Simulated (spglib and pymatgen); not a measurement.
This cell was written in a non-standard basis with a shifted origin.

```cif
data_RbSe2Tb
_chemical_formula_sum 'Rb1 Se2 Tb1'
_space_group_name_H-M_alt 'P 1'
_space_group_IT_number 1
_cell_length_a 8.30677
_cell_length_b 16.06341
_cell_length_c 9.32629
_cell_angle_alpha 36.756
_cell_angle_beta 152.959
_cell_angle_gamma 165.214
loop_
_space_group_symop_operation_xyz
  'x, y, z'
loop_
_atom_site_label
_atom_site_type_symbol
_atom_site_fract_x
_atom_site_fract_y
_atom_site_fract_z
_atom_site_occupancy
Rb1 Rb 0.29139 0.13259 0.88802 1
Se1 Se 0.75569 0.59690 0.12017 1
Se2 Se 0.82708 0.66828 0.65586 1
Tb1 Tb 0.29139 0.13259 0.38802 1
```

Q: Find the space group, the conventional cell and the occupied Wyckoff positions.

A: Trigonal, point group -3m, Pearson symbol hR4; the primitive cell holds 4 atoms. Sites, in one of the equivalent choices of origin:

Space group R-3m, hexagonal axes (No. 166); a = b = 4.240 Å, c = 23.814 Å, α = β = 90.00°, γ = 120.00°

| atom | site | symmetry | x | y | z |
|---|---|---|---|---|---|
| Rb | 3a | -3m | 0.0000 | 0.0000 | 0.0000 |
| Tb | 3b | -3m | 0.0000 | 0.0000 | 0.5000 |
| Se | 6c | 3m | 0.0000 | 0.0000 | 0.2322 |

Coordinates from mp-10782 of the Materials Project (computed, not measured). Worked out with spglib and pymatgen to 0.01 Å.
